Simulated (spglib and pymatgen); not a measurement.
Simulated powder pattern, Cu Kα, λ = 1.54184 Å (kinematic, ideal powder, no thermal factors, no anomalous dispersion; the 14 strongest lines at most, above 1 %, up to 2θ = 90°):

| 2θ (°) | I/Imax (%) |
|---|---|
| 23.23 | 29 |
| 23.73 | 20 |
| 26.13 | 29 |
| 31.70 | 17 |
| 33.45 | 100 |
| 33.94 | 19 |
| 34.43 | 24 |
| 42.25 | 13 |
| 47.50 | 15 |
| 48.57 | 14 |
| 49.12 | 18 |
| 53.18 | 24 |
| 61.05 | 21 |
| 64.52 | 12 |

Problem. To which candidate does the pattern belong?
A. VOF, P2₁ (No. 4), a = 4.6079 Å, b = 4.6294 Å, c = 9.2332 Å, α = γ = 90.00°, β = 90.16°
B. V4Ag2O11, C2/m (No. 12), a = 15.2260 Å, b = 3.5581 Å, c = 9.4077 Å, α = γ = 90.00°, β = 127.10°
C. ErVO3, Pnma (No. 62), a = 5.6449 Å, b = 7.4978 Å, c = 5.2098 Å, α = β = γ = 90.00°
D. VBiO4, Pbcn (No. 60), a = 5.1089 Å, b = 12.0557 Å, c = 5.3716 Å, α = β = γ = 90.00°

Solution. C, ErVO3, Pnma (No. 62), a = 5.6449 Å, b = 7.4978 Å, c = 5.2098 Å, α = β = γ = 90.00°

Other candidates: VOF, DFT-relaxed, Materials Project mp-764900; VBiO4, DFT-relaxed, Materials Project mp-540864; V4Ag2O11, DFT-relaxed, Materials Project mp-19402.

Structure: Materials Project mp-19205, relaxed with DFT. (spglib and pymatgen; tolerance 0.01 Å.)
